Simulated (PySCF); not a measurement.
Proton-shift isomers of Oc1ccccn1. Gas-phase values, no solvent. One relaxed conformer stands for each flexible species; it need not be the lowest. Strings in code marks are SMILES.

All values below come from PBE0-D4/def2-TZVP // PBE0-D4/def2-SVP (PySCF). All candidates: neutral, multiplicity 1. Delta-SCF ions had no search for a lower state. 

The vertical ionisation energy (Delta-SCF) is 8.90 eV and the HOMO–LUMO gap is 6.11 eV. The HOMO is -6.90 eV.

Task: Say which member has these values.
A) `Oc1ccccn1` (H–O–C–N torsion 0°)
B) `O=c1cccc[nH]1`
C) `O=C1CC=CC=N1`

Result: A, `Oc1ccccn1` (H–O–C–N torsion 0°). The others give `O=C1CC=CC=N1`: 9.27 eV, 4.80 eV, -7.25 eV; `O=c1cccc[nH]1`: 8.41 eV, 5.18 eV, -6.46 eV
